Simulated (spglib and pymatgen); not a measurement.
**TbInPd structure problem**

A powder of TbInPd is hexagonal.

Simulated powder pattern, Mo Kα, λ = 0.71073 Å (kinematic, ideal powder, no thermal factors, no anomalous dispersion; the 18 strongest lines at most, above 1 %, up to 2θ = 45°):

| 2θ (°) | I/Imax (%) |
|---|---|
| 15.05 | 100 |
| 16.20 | 49 |
| 16.25 | 91 |
| 18.38 | 40 |
| 19.43 | 22 |
| 21.42 | 24 |
| 22.14 | 16 |
| 24.63 | 20 |
| 26.97 | 24 |
| 28.37 | 23 |
| 28.96 | 37 |
| 31.00 | 12 |
| 32.76 | 12 |
| 34.15 | 9.4 |
| 34.73 | 9.6 |
| 36.20 | 7.4 |
| 39.45 | 7.6 |
| 42.54 | 10 |

Question: What lattice and cell parameters give these lines?

Answer: Centring P, a = b = 7.7061 Å, c = 3.8242 Å, α = β = 90.00°, γ = 120.00°. Lines: 15.05° (1 1 -2 1), 16.20° (2 1 -3 0), 16.25° (2 0 -2 1), 18.38° (3 0 -3 0), 19.43° (2 1 -3 1), 21.42° (0002), 22.14° (3 1 -4 0), 24.63° (3 1 -4 1), 26.97° (2 1 -3 2), 28.37° (3 0 -3 2), 28.96° (3 2 -5 1), 31.00° (3 1 -4 2), 32.76° (5 0 -5 1), 34.15° (1 1 -2 3), 34.73° (2 0 -2 3), 36.20° (5 1 -6 1), 39.45° (4 2 -6 2), 42.54° (3 2 -5 3). The structure behind the pattern has space group P-62m (No. 189); the lines alone need not fix it.

The structure is the DFT-relaxed one (GGA, GGA+U or r2SCAN) of Materials Project entry mp-21308. Worked out with spglib and pymatgen to 0.01 Å.
